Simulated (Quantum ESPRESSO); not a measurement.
# Electric field gradients in Y₂CdSe₄

```xyz
14
Lattice="0.0000 5.8683 5.8683 5.8683 0.0000 5.8683 5.8683 5.8683 0.0000" Properties=species:S:1:pos:R:3 pbc="T T T"
Y      1.4671     4.4012     4.4012
Y      4.4012     4.4012     1.4671
Y      4.4012     1.4671     4.4012
Y      1.4671     1.4671     1.4671
Cd     8.8025     8.8025     8.8025
Cd     5.8683     5.8683     5.8683
Se    10.3462     7.2587     7.2587
Se     7.4120     7.4120     4.3246
Se     7.2587    10.3462     7.2587
Se     4.3246     4.3246     4.3246
Se    10.3462    10.3462    10.3462
Se     7.4120     4.3246     7.4120
Se     7.2587     7.2587    10.3462
Se     4.3246     7.4120     7.4120
```
The cell comes from the Materials Project (a computed structure). It is Y2CdSe4 in Fd-3m; whether this form has been observed was not checked. Stability against distortions was not tested. The run has no spin polarisation.

Computed: field gradients by the PAW reconstruction of the field gradient on a scalar-relativistic PBE ground state (a modified build of Quantum ESPRESSO, JTH datasets), 20 Ha, k-mesh 4×4×4 through Γ.

| site | site symmetry | Vzz (10²¹ V/m²) | η_Q | ∣C_Q∣ (MHz) |
|---|---|---|---|---|
| Y (atoms 1, 2, 3, 4) | -3m | 0.32 | 0.00 | – |
| Cd (atoms 5, 6) | -43m | 0 | – | – |
| Se (atoms 7, 8, 9, 10, 11, 12, …) | 3m | 13.74 | 0.00 | – |

Principal values are ordered |Vxx| ≤ |Vyy| ≤ |Vzz|, η = (Vxx − Vyy)/Vzz, and C_Q = eQVzz/h is given by its size. Cores are frozen. Y, Se had no test against all-electron runs.
